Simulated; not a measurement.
# A series of runs on a (001) slab of ZnS (cut from a parent of space group no. 186; 8 atoms in the cell)

```xyz
8
Lattice="3.8058 0.0000 0.0000 -1.9029 3.2959 0.0000 0.0000 0.0000 26.1384" Properties=species:S:1:pos:R:3 pbc="T T T"
Zn     0.0457     2.1498    11.9001
Zn     1.8924     1.0909     8.8679
Zn     0.0529     2.2174    18.0614
Zn     1.9034     1.0596    15.0333
S     -0.0105     2.2190     7.9868
S      1.9266     1.1557    11.2372
S     -0.0262     2.1899    14.1928
S      1.8273     1.1014    17.2737
```

Base run A: PBE, self-consistent single point.

Its settings: kpoints.mp_grid.grid = 7 7 1; hamiltonian.xc = pbe; hamiltonian.pseudopotentials = {kind: paw} (the program's default PAW files); scf.occupations.method = fermi_dirac; scf.occupations.width = 0.136 eV.

The starting cell comes from a database of computed structures (which also holds hypothetical and non-ambient phases and stackings), without a prior relaxation at this level. The slab is cut from that crystal, and its faces are unrelaxed. Its atoms were displaced at random. Spin polarisation is off, though cut faces can carry moments; the slab shows no gap. In the base run, forces exceed 1 eV/Å.

ΔF is the free energy per atom less that of run A. 

Runs:
- B: vacuum of 8 angstrom (first run: 16 Å); efield.axis: default → 3; efield.dipole_correction: default → true
- C: vacuum of 12 angstrom (first run: 16 Å); efield.axis: default → 3; efield.dipole_correction: default → true
- D: vacuum of 18 angstrom (first run: 16 Å); efield.axis: default → 3; efield.dipole_correction: default → true
- E: efield.axis: default → 3; efield.dipole_correction: default → true

```
run  ΔF (meV/atom)  largest force (eV/Å)
---  -------------  --------------------
A             0.00                 1.615
B              5.4                 1.581
C              4.8                 1.584
D              4.8                 1.585
E              4.8                 1.585
```

Run E against A: The free energy rises by 4.8 meV/atom and the largest force goes from 1.615 to 1.585 eV/Å.

Run B against A: The free energy rises by 5.4 meV/atom and the largest force goes from 1.615 to 1.581 eV/Å.

Keys are those of the program.
